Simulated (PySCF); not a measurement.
Gas-phase reaction: 2 SnHCl₃ → SnCl₂ + H₂ + SnCl₄

Energies from PySCF, thermal terms from the rigid-rotor harmonic-oscillator model, ideal gas at 1 bar. † marks an energy on the PBE0/def2-TZVP geometry and frequencies. CCSD(T) freezes the core. All species are closed-shell singlets. Sn: scalar-relativistic def2 core potential, no spin-orbit coupling. SnHCl₃: computed as isolated molecules; such fragments, hydroxides, amides, oligomers or adducts are transient or little studied in the gas. CCSD(T) isn't extrapolated to the basis-set limit.

ωB97X-V/def2-TZVP† gives ΔH°(298 K) = -4 kJ.

Question: What do r2SCAN/def2-TZVP†, BLYP/def2-TZVP†, CCSD(T)/def2-SVP† give?

Answer: r2SCAN/def2-TZVP†: -22 kJ; BLYP/def2-TZVP†: -67 kJ; CCSD(T)/def2-SVP†: -5 kJ. For scale, ΔH°(298 K) is -4 kJ at this level, -15 kJ at ωB97M-V/def2-TZVP†, and runs from -144 to 0 kJ over the 18 levels computed.
